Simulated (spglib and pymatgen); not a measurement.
Film: LaPb3, Pm-3m (No. 221), a = b = c = 4.9483 Å, α = β = γ = 90.00°.

Substrate: TiO2, P4₂/mnm (No. 136), a = b = 4.5998 Å, c = 2.9592 Å, α = β = γ = 90.00°; face (100).

**Question.** How well do low-index faces of LaPb3 match TiO2 (100)? Give a small common cell within about 3 % in length and 1 % in angle.

**Answer.** This is not unique; one that fits is lattice matching after Zur and McGill, cells up to 250 Å², about 3 % in length and 1 % in angle, strain as put on the film; geometry alone, chemistry at the interface ignored.

| film face | film meshes | substrate meshes | area (Å²) | side 1 (Å) | side 2 (Å) | angle (°) | strain 1 (%) | strain 2 (%) |
|---|---|---|---|---|---|---|---|---|
| (001) | none | – | – | – | – | – | – | – |
| (110) | 6 | 15 | 204.2 | 13.80 | 14.80 | 90.0 | -1.4 | -0.3 |
| (111) | 4 | 12 | 163.3 | 11.84 | 13.80 | 90.0 | -2.3 | -1.4 |
| (211) | none | – | – | – | – | – | – | – |

TiO2: Coordinates from mp-2657 of the Materials Project (computed, not measured).

Coordinates from mp-21432 of the Materials Project (computed, not measured). (spglib and pymatgen; tolerance 0.01 Å.)
